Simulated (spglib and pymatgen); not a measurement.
## Na5Nd4Ge4O16F structure problem

The cell below is in an arbitrary setting: basis, origin, orientation and order of atoms are not standard.

```
Na5Nd4Ge4O16F
1.0
    6.09162    -6.09162     2.87014
   -6.09162    -6.09162     8.61043
    0.00000     0.00000    -5.74029
F Ge Na Nd O
1 4 5 4 16
Direct
  0.91624   0.22304   0.01577
  0.77244   0.57364   0.95937
  0.26684   0.36684   0.91717
  0.56564   0.07924   0.13517
  0.06004   0.87244   0.05137
  0.39914   0.53054   0.73637
  0.60874   0.70594   0.56847
  0.91624   0.22304   0.51577
  0.43334   0.91554   0.33097
  0.22374   0.74014   0.42727
  0.84954   0.92574   0.56087
  0.98294   0.52034   0.51947
  0.61894   0.28974   0.94277
  0.21354   0.15634   0.03997
  0.19934   0.72374   0.93657
  0.09164   0.98004   0.96877
  0.74084   0.46604   0.52237
  0.41694   0.93994   0.81327
  0.67324   0.04764   0.40137
  0.69094   0.09294   0.97557
  0.41554   0.50614   0.16187
  0.63314   0.72234   0.15137
  0.78614   0.44834   0.02107
  0.47194   0.25954   0.42507
  0.36054   0.18654   0.75987
  0.15924   0.39844   0.17057
  0.04634   0.99774   0.47527
  0.87974   0.77874   0.75437
  0.14154   0.35314   0.59117
  0.95274   0.66734   0.12377
```

**Question.** What is the symmetry of this crystal? Give space group, standard cell and sites.

**Answer.** Tetragonal, point group -4, Pearson symbol tI60; the primitive cell holds 30 atoms. Sites, in one of the equivalent choices of origin:

Space group I-4 (No. 82); a = 12.1832 Å, b = 12.1832 Å, c = 5.7403 Å, α = 90.00°, β = 90.00°, γ = 90.00°

```json
[
 {"atom": "Na", "site": "2a", "symmetry": "-4..", "x": "0.0000", "y": "0.0000", "z": "0.0000"},
 {"atom": "Na", "site": "8g", "symmetry": "1", "x": "0.4123", "y": "0.1048", "z": "0.0179"},
 {"atom": "Nd", "site": "8g", "symmetry": "1", "x": "0.1820", "y": "0.1153", "z": "0.4756"},
 {"atom": "Ge", "site": "8g", "symmetry": "1", "x": "0.1034", "y": "0.2472", "z": "0.0104"},
 {"atom": "O", "site": "8g", "symmetry": "1", "x": "0.0476", "y": "0.1777", "z": "0.7676"},
 {"atom": "O", "site": "8g", "symmetry": "1", "x": "0.6088", "y": "0.1081", "z": "0.0282"},
 {"atom": "O", "site": "8g", "symmetry": "1", "x": "0.0338", "y": "0.2092", "z": "0.2702"},
 {"atom": "O", "site": "8g", "symmetry": "1", "x": "0.2404", "y": "0.2039", "z": "0.0767"},
 {"atom": "F", "site": "2b", "symmetry": "-4..", "x": "0.0000", "y": "0.0000", "z": "0.5000"}
]
```

Coordinates from mp-1192544 of the Materials Project (computed, not measured). Analysis: spglib and pymatgen, 0.01 Å.
